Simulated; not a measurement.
Consider KBaBrF2 (perovskite-derived) (P4/mmm).

```xyz
5
Lattice="4.9950 0.0000 0.0000 0.0000 4.9950 0.0000 0.0000 0.0000 6.6805" Properties=species:S:1:pos:R:3 pbc="T T T"
K     0.0000    0.0000    0.0000
Ba    2.4975    2.4975    3.3402
F     0.0000    2.4975    3.3402
Br    2.4975    2.4975    0.0000
F     2.4975    0.0000    3.3402
```

The structure was relaxed with PBE. The runs that relaxed it are not among those shown. Spin-orbit coupling is left out unless a run names it. PAW set soft_2, made with PBE.

Gaps computed with an electronic-structure code without a self-energy: PBE 4.22 eV, PBE+SOC 4.10 eV and HSE06 5.77 eV.

Q: Estimate the G0W0@PBE gap with 4×4×2 mesh, 497 empty bands, screening to 120 eV, default PAW files.

About 6.82 eV: on its mesh the run moves the gap from 4.22 eV by +2.60 eV. Among the scalar-relativistic levels given, HSE06 is nearest (−1.05 eV). Spin-orbit coupling is not in that value; its −0.12 eV at the PBE level would bring it to about 6.70 eV. Bands and cutoff are finite, so the gap is not at the basis limit. The miss can reach some tenths of an eV and take either sign; the mesh is an error of its own. The 4×4×2 mesh is coarse for this cell (its supercell is 13 Å along the shortest edge). The RPA ε∞ on it, from the PBE start, is 2.06 and 2.19; such meshes misread the long-range screening, most where the gap is narrow. The many-body steps are scalar-relativistic: spin-orbit coupling is not in them.

Measured cost of this study's runs, whether or not they are used above (KBaBrF2, 5 atoms, cutoff 420 eV), all on 4 threads of Arm Neoverse V1, shared host:

| run | level | k-mesh | empty bands | screening cutoff | frequencies | wall time |
| --- | --- | --- | --- | --- | --- | --- |
| SCF and bands | PBE | 6×6×4 | – | – | – | 6.3 s |
| G0W0 | PBE | 4×4×2 | 497 | 120 eV | contour deformation | 3.9 min |
| SCF and bands | HSE06 | 4×4×2 | – | – | – | 45 s |
| SCF and bands | PBE, spin-orbit | 6×6×4 | – | – | – | 26 s |

[Paths, hosts, dates, memory and timing lines, banners, echoed tables and standing remarks are left out of the program output.]

[Logs are printed without paths, hosts, clocks, repeated set-up lines and the standing remarks that a program may print on its own settings, such as how far it seeks lower states.]

[Runs of the session that timed out or met a known fault of the program may be left out.]

[Cells called generated may have been cut or substituted from an entry of the Crystallography Open Database or the Materials Project.]

[Hosts, paths, dates, database ids (printed as entryN), source tags and the programs' standing remarks are cut or masked in the printed files.]
